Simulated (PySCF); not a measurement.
Gas-phase reaction: HI + HCl ⇌ ICl + 2 H

Computed with PySCF and rigid-rotor harmonic-oscillator thermochemistry at 1 bar. † marks an energy on the PBE0/def2-TZVP geometry and frequencies. MP2 freezes the core. Open shells (unrestricted): H (multiplicity 2); the rest are closed-shell singlets. I: scalar-relativistic def2 core potential, no spin-orbit coupling. MP2 isn't extrapolated to the basis-set limit.

PBE/def2-TZVP† gives ΔH°(298 K) = 494 kJ.

Problem. What do MP2/def2-TZVPP†, PBE0/def2-SVP†, MP2/def2-SVP† give?

Solution. MP2/def2-TZVPP†: 514 kJ; PBE0/def2-SVP†: 514 kJ; MP2/def2-SVP†: 512 kJ. For scale, ΔH°(298 K) is 494 kJ at this level, 518 kJ at ωB97M-V/def2-TZVP†, and runs from 434 to 565 kJ over the 18 levels computed.
